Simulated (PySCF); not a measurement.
Gas-phase reaction: 3 CH3GeH3 + CH4 ⇌ 3 GeH4 + 2 C2H5

Computed with PySCF and rigid-rotor harmonic-oscillator thermochemistry at 1 bar. † marks an energy on the PBE0/def2-TZVP geometry and frequencies; other levels use their own. CCSD(T) freezes the core. 6-31G* has spherical d functions here. Open shells (unrestricted): C2H5 (multiplicity 2); the rest are closed-shell singlets. B3LYP is the form with VWN-RPA correlation. Ge: all electrons, no relativistic terms. CCSD(T) isn't extrapolated to the basis-set limit.

B3LYP/6-31G* gives ΔH°(298 K) = 411 kJ.

Question: What do CCSD(T)/def2-TZVPP†, LDA/def2-TZVP†, B3LYP/def2-TZVP† give?

Answer: CCSD(T)/def2-TZVPP†: 452 kJ; LDA/def2-TZVP†: 488 kJ; B3LYP/def2-TZVP†: 411 kJ. For scale, ΔH°(298 K) is 411 kJ at this level, 449 kJ at ωB97M-V/def2-TZVP†, and runs from 299 to 488 kJ over the 20 levels computed († marks an energy on the PBE0/def2-TZVP geometry).
